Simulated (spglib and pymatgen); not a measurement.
```cif
data_Cl12Y4
_chemical_formula_sum 'Y4 Cl12'
_space_group_name_H-M_alt 'C2/m'
_space_group_IT_number 12
_space_group_name_Hall '-C 2y'
_cell_length_a 6.91706
_cell_length_b 11.96472
_cell_length_c 6.58261
_cell_angle_alpha 90.000
_cell_angle_beta 110.237
_cell_angle_gamma 90.000
loop_
_atom_site_label
_atom_site_type_symbol
_atom_site_symmetry_multiplicity
_atom_site_Wyckoff_symbol
_atom_site_fract_x
_atom_site_fract_y
_atom_site_fract_z
_atom_site_occupancy
Y1 Y 4 g 0.00000 0.16642 0.00000 1
Cl1 Cl 8 j 0.26076 0.31760 0.23767 1
Cl2 Cl 4 i 0.21026 0.00000 0.24154 1
```

**Question.** Decompose the zone-centre vibrations into irreducible representations and say which are IR or Raman active.

**Answer.** Point group 2/m, 8 atoms in the primitive cell, 24 modes. Γ = 6Ag + 6Bg + 5Au + 7Bu. Acoustic: Au + 2Bu. IR active: 4Au + 5Bu. Raman active: 6Ag + 6Bg. Silent: none. (Labels as in phonopy's character tables, standard setting.)

The structure is the DFT-relaxed one (GGA, GGA+U or r2SCAN) of Materials Project entry mp-27455. (spglib and pymatgen; tolerance 0.01 Å.)
